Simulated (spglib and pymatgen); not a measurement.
## ZrMn$_{2}$ structure problem

```yaml
crystal:
  lattice:
    - [5.25802, 0.00000, 0.00000]
    - [-2.62901, 4.55358, 0.00000]
    - [0.00000, 0.00000, 8.60895]
  atoms:
    - { symbol: Zr, position: [0.33333, 0.66667, 0.06152] }
    - { symbol: Zr, position: [0.66667, 0.33333, 0.93848] }
    - { symbol: Zr, position: [0.66667, 0.33333, 0.56152] }
    - { symbol: Zr, position: [0.33333, 0.66667, 0.43848] }
    - { symbol: Mn, position: [0.00000, 0.00000, 0.50000] }
    - { symbol: Mn, position: [0.00000, 0.00000, 0.00000] }
    - { symbol: Mn, position: [0.16639, 0.33278, 0.75000] }
    - { symbol: Mn, position: [0.83361, 0.66722, 0.25000] }
    - { symbol: Mn, position: [0.83361, 0.16639, 0.25000] }
    - { symbol: Mn, position: [0.16639, 0.83361, 0.75000] }
    - { symbol: Mn, position: [0.66722, 0.83361, 0.75000] }
    - { symbol: Mn, position: [0.33278, 0.16639, 0.25000] }
```

**Question.** Compute the reciprocal basis b1, b2, b3 (a_i·b_j = 2π δ_ij).

**Answer.** rows in 1/Å:
```
1.1950  0.6899  0.0000
0.0000  1.3798  0.0000
0.0000  0.0000  0.7298
```

Zone volume 1.203 Å⁻³.

**Question.** Reduce the Γ-centred 6×6×4 Monkhorst–Pack mesh by symmetry and time reversal: how many points are left?

**Answer.** 21 of 144.

Structure: Materials Project mp-1014, relaxed with DFT. (spglib and pymatgen; tolerance 0.01 Å.)
